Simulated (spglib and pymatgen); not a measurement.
# Ta₃(InSe₃)₂ in P-6m2

Space group P-6m2 (No. 187); a = 3.494 Å, b = 3.494 Å, c = 25.934 Å, α = 90.00°, β = 90.00°, γ = 120.00°

```
atom  site  symmetry       x       y       z
----  ----  --------  ------  ------  ------
Ta      1a      -6m2  0.0000  0.0000  0.0000
Ta      2g       3m.  0.0000  0.0000  0.3329
In      2g       3m.  0.0000  0.0000  0.1676
Se      2i       3m.  0.6667  0.3333  0.0644
Se      2i       3m.  0.6667  0.3333  0.2681
Se      2i       3m.  0.6667  0.3333  0.3968
```

In the conventional cell, repeated periodically, the In atom at (0.0000, 0.0000, 0.1676) of the first cell is replaced by Sc; no atom relaxes.

Question: Which space group has the crystal after this change?

Answer: Trigonal, point group 3m (order 6, from 12), Pearson symbol hP11. Sites in one of the equivalent settings:

Space group P3m1 (No. 156); a = 3.4944 Å, b = 3.4944 Å, c = 25.9336 Å, α = 90.00°, β = 90.00°, γ = 120.00°

```json
[
 {"atom": "Ta", "site": "1a", "symmetry": "3m.", "x": "0.0000", "y": "0.0000", "z": "0.0000"},
 {"atom": "Ta", "site": "1a", "symmetry": "3m.", "x": "0.0000", "y": "0.0000", "z": "0.6671"},
 {"atom": "Ta", "site": "1a", "symmetry": "3m.", "x": "0.0000", "y": "0.0000", "z": "0.3329"},
 {"atom": "Sc", "site": "1a", "symmetry": "3m.", "x": "0.0000", "y": "0.0000", "z": "0.1676"},
 {"atom": "In", "site": "1a", "symmetry": "3m.", "x": "0.0000", "y": "0.0000", "z": "0.8324"},
 {"atom": "Se", "site": "1c", "symmetry": "3m.", "x": "0.6667", "y": "0.3333", "z": "0.0644"},
 {"atom": "Se", "site": "1c", "symmetry": "3m.", "x": "0.6667", "y": "0.3333", "z": "0.9356"},
 {"atom": "Se", "site": "1c", "symmetry": "3m.", "x": "0.6667", "y": "0.3333", "z": "0.7319"},
 {"atom": "Se", "site": "1c", "symmetry": "3m.", "x": "0.6667", "y": "0.3333", "z": "0.2681"},
 {"atom": "Se", "site": "1c", "symmetry": "3m.", "x": "0.6667", "y": "0.3333", "z": "0.3968"},
 {"atom": "Se", "site": "1c", "symmetry": "3m.", "x": "0.6667", "y": "0.3333", "z": "0.6032"}
]
```

Structure: Materials Project mp-1218192, relaxed with DFT. Analysis: spglib and pymatgen, 0.01 Å.
